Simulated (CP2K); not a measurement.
**How far to go with shifted k-point meshes: CsBr (P4mm, 2 atoms in the cell)**

```xyz
2
Lattice="4.2686 0.0000 0.0000 0.0000 4.2686 0.0000 0.0000 0.0000 4.2686" Properties=species:S:1:pos:R:3 pbc="T T T"
Cs     0.0000     0.0000     0.0500
Br     2.1343     2.1343     2.1343
```

Computed with CP2K with PBE, GPW, DZVP-MOLOPT-SR-GTH basis, GTH-PBE potentials (GTH_POTENTIALS).

Base settings: CUTOFF = 500 Ry; REL_CUTOFF = 50 Ry; SMEAR/METHOD = FERMI_DIRAC; ELECTRONIC_TEMPERATURE = 232.09 K; KPOINTS/SCHEME = MONKHORST-PACK 4 4 4; GAMMA_CENTERED = T; XC_FUNCTIONAL = PBE; Cs/BASIS_SET = DZVP-MOLOPT-SR-GTH; Cs/POTENTIAL = GTH-PBE-q9; Br/BASIS_SET = DZVP-MOLOPT-SR-GTH.

In this ladder: GAMMA_CENTERED = default.

Shifted meshes do not hold Γ, so a gap read on them misses any band edge there.

Only quantities that move along the ladder and can be compared are tabulated.

The starting cell has typed, rounded lattice constants, without a prior relaxation at this level. Its lattice was rescaled by up to half a per cent. One atom was moved a little off its site on purpose. Values carry the incompleteness of an atom-centred basis.

| KPOINTS/SCHEME | free energy less the last step's (meV/atom) | pressure (GPa) | largest difference of a force vector from the last step's (eV/Å) | gap on the mesh (eV) |
|---|---|---|---|---|
| MONKHORST-PACK 2 2 2 | -63.12 | 0.82 | 0.011 | 7.700 |
| MACDONALD 3 3 3 0.1666666667 0.1666666667 0.1666666667 | -1.13 | 1.35 | 0.000 | 6.205 |
| MONKHORST-PACK 4 4 4 | -1.51 | 1.41 | 0.000 | 5.801 |
| MACDONALD 5 5 5 0.1 0.1 0.1 | -0.11 | 1.42 | 0.000 | 5.439 |
| MONKHORST-PACK 6 6 6 | -0.46 | 1.42 | 0.000 | 5.221 |
| MACDONALD 7 7 7 0.07142857143 0.07142857143 0.07142857143 | -0.17 | 1.42 | 0.000 | 5.079 |
| MONKHORST-PACK 8 8 8 | -0.23 | 1.42 | 0.000 | 4.982 |
| MACDONALD 9 9 9 0.05555555556 0.05555555556 0.05555555556 | -0.12 | 1.42 | 0.000 | 4.914 |
| MONKHORST-PACK 10 10 10 | -0.11 | 1.42 | 0.000 | 4.864 |
| MACDONALD 11 11 11 0.04545454545 0.04545454545 0.04545454545 | -0.06 | 1.42 | 0.000 | 4.826 |
| MONKHORST-PACK 12 12 12 | -0.05 | 1.42 | 0.000 | 4.797 |
| MONKHORST-PACK 14 14 14 | -0.02 | 1.42 | 0.000 | 4.756 |
| MACDONALD 15 15 15 0.03333333333 0.03333333333 0.03333333333 | -0.01 | 1.42 | 0.000 | 4.741 |
| MACDONALD 17 17 17 0.02941176471 0.02941176471 0.02941176471 | 0.00 | 1.42 | 0.000 | 4.719 |

Coarsest KPOINTS/SCHEME that holds the forces within 0.005 eV/Å of the last step, with all finer ones: MACDONALD 3 3 3 0.1666666667 0.1666666667 0.1666666667; the step before is off by 0.011 eV/Å.

Coarsest KPOINTS/SCHEME that holds the free energy within 1 meV/atom of the last step, with all finer ones: MACDONALD 5 5 5 0.1 0.1 0.1; the step before is off by 1.5 meV/atom.

Coarsest KPOINTS/SCHEME that holds the pressure within 0.2 GPa of the last step, with all finer ones: MACDONALD 3 3 3 0.1666666667 0.1666666667 0.1666666667; the step before is off by 0.60 GPa.
